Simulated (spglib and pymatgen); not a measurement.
# HfGeRu structure problem

Space group P-62m (No. 189); a = 6.7035 Å, b = 6.7035 Å, c = 3.7334 Å, α = 90.00°, β = 90.00°, γ = 120.00°

```csv
atom,site,symmetry,x,y,z
Hf,3g,m2m,0.5841,0.5841,0.5000
Ge,2c,-6..,0.3333,0.6667,0.0000
Ge,1b,-62m,0.0000,0.0000,0.5000
Ru,3f,m2m,0.2463,0.2463,0.0000
```

Q: Which lines does a powder of this crystal give with Mo Kα radiation (λ = 0.71073 Å)?

A: Simulated powder pattern, Mo Kα, λ = 0.71073 Å (kinematic, ideal powder, no thermal factors, no anomalous dispersion; the 30 strongest lines at most, above 1 %, up to 2θ = 45°):

```csv
2θ (°),I/Imax (%),hkl
12.17,7.9,(1 1 -2 0)
13.00,4.1,(1 0 -1 1)
14.06,14,(2 0 -2 0)
16.38,100,(1 1 -2 1)
17.84,90,(2 0 -2 1)
18.64,51,(2 1 -3 0)
21.16,19,(3 0 -3 0)
21.66,11,(2 1 -3 1)
21.95,27,(0002)
25.50,18,(3 1 -4 0)
26.16,5.7,(2 0 -2 2)
27.82,32,(3 1 -4 1)
28.95,29,(2 1 -3 2)
30.68,13,(3 0 -3 2)
32.91,26,(3 2 -5 1)
33.89,15,(3 1 -4 2)
34.46,7.4,(4 1 -5 1)
35.47,11,(1 1 -2 3)
35.64,6.3,(5 0 -5 0)
36.20,11,(2 0 -2 3)
37.09,4.7,(3 3 -6 0)
37.39,7.7,(5 0 -5 1)
37.80,4.6,(4 2 -6 0)
39.46,5.5,(4 2 -6 1)
41.45,5.1,(5 1 -6 1)
42.25,7.2,(5 0 -5 2)
42.31,8.6,(3 1 -4 3)
43.52,5.5,(3 3 -6 2)
44.14,5.5,(4 2 -6 2)
44.95,4.3,(5 2 -7 0)
```

Structure: Materials Project mp-1080489, relaxed with DFT. By spglib and pymatgen, symprec 0.01 Å.
